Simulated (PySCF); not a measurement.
Gas-phase reaction: 3 VOF₃ + 3 F₂ = 3 VF₅ + O₃

Energies from PySCF, thermal terms from the rigid-rotor harmonic-oscillator model, ideal gas at 1 bar. † marks an energy on the PBE0/def2-TZVP geometry and frequencies; other levels use their own. CCSD(T) freezes the core. All species are closed-shell singlets. CCSD(T) isn't extrapolated to the basis-set limit. Strong static correlation: O₃. Warning, large T1 diagnostic: O₃, VF₅, VOF₃ (CCSD(T)/def2-SVP†).

PBE0/def2-TZVP gives ΔH°(298 K) = -619 kJ.

Task: What do HF/def2-TZVP†, PBE0/def2-QZVP†, CCSD(T)/def2-SVP† give?

Result: HF/def2-TZVP†: -467 kJ; PBE0/def2-QZVP†: -647 kJ; CCSD(T)/def2-SVP†: -377 kJ. For scale, ΔH°(298 K) is -619 kJ at this level, -581 kJ at ωB97M-V/def2-TZVP†, and runs from -1063 to -274 kJ over the 20 levels computed († marks an energy on the PBE0/def2-TZVP geometry).
